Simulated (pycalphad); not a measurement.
Computed with pycalphad from the COST 507 light-alloy database (1999), at 1 atm. The data set is of 1999 and partly superseded. Amounts are mole fractions of atoms.

**Question.** Give the equilibrium state of Cu-2.35Cr (at.%) at 1200 K.

**Answer.** 
```
T = 1200.00 K, P = 101325 Pa, N = 1 mol of atoms
G = -59657 J/mol, H = 24920 J/mol, S = 70.48 J/(mol K)  (SER reference)
chemical potentials (J/mol): Cu -59924, Cr -48525
phase             fraction      x(Cu)      x(Cr)
FCC_A1              0.9792     0.9973     0.0027
BCC_A2              0.0208   1.53e-09     1.0000
```

**Question.** Give the equilibrium state of Cu-2.35Cr (at.%) at 1350 K.

**Answer.** 
```
T = 1350.00 K, P = 101325 Pa, N = 1 mol of atoms
G = -70542 J/mol, H = 43249 J/mol, S = 84.29 J/(mol K)  (SER reference)
chemical potentials (J/mol): Cu -70840, Cr -58169
phase             fraction      x(Cu)      x(Cr)
LIQUID              0.9947     0.9817     0.0183
BCC_A2              0.0053   1.47e-08     1.0000
```

FCC_A1 is fcc; BCC_A2 is bcc.
